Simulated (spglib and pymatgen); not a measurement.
Space group Immm (No. 71); a = 4.0812 Å, b = 6.4824 Å, c = 13.5043 Å, α = 90.00°, β = 90.00°, γ = 90.00°

```csv
atom,site,symmetry,x,y,z
Er,4j,mm2,0.5000,0.0000,0.1301
Er,2c,mmm,0.0000,0.0000,0.5000
Si,4g,m2m,0.0000,0.1851,0.0000
Si,4i,mm2,0.0000,0.0000,0.2840
Cu,8l,m..,0.0000,0.3091,0.1697
```

Problem. How many optical modes are there at Γ, of which symmetry, and which show in IR and Raman spectra?

Solution. Point group mmm, 11 atoms in the primitive cell, 33 modes. Γ = 5Ag + 2B1g + 3B2g + 5B3g + Au + 6B1u + 6B2u + 5B3u. Acoustic: B1u + B2u + B3u. IR active: 5B1u + 5B2u + 4B3u. Raman active: 5Ag + 2B1g + 3B2g + 5B3g. Silent: Au. (Labels as in phonopy's character tables, standard setting.)

Problem. State what symmetry allows for the dielectric, piezoelectric and elastic tensors.

Solution. 
| Item | Result |
|---|---|
| Point group | mmm |
| Centre of inversion | yes |
| Chiral (Sohncke) group | no |
| Spontaneous polarisation | forbidden |
| Dielectric tensor | 3 independent; non-zero ε11, ε22, ε33 |
| Piezoelectric tensor | all zero |
| Elastic tensor | 9 independent; non-zero C11, C12, C13, C22, C23, C33, C44, C55, C66 |

(Cartesian frame: a along x, b in the xy plane; Voigt indices.)

The structure is the DFT-relaxed one (GGA, GGA+U or r2SCAN) of Materials Project entry mp-5454. (spglib and pymatgen; tolerance 0.01 Å.)
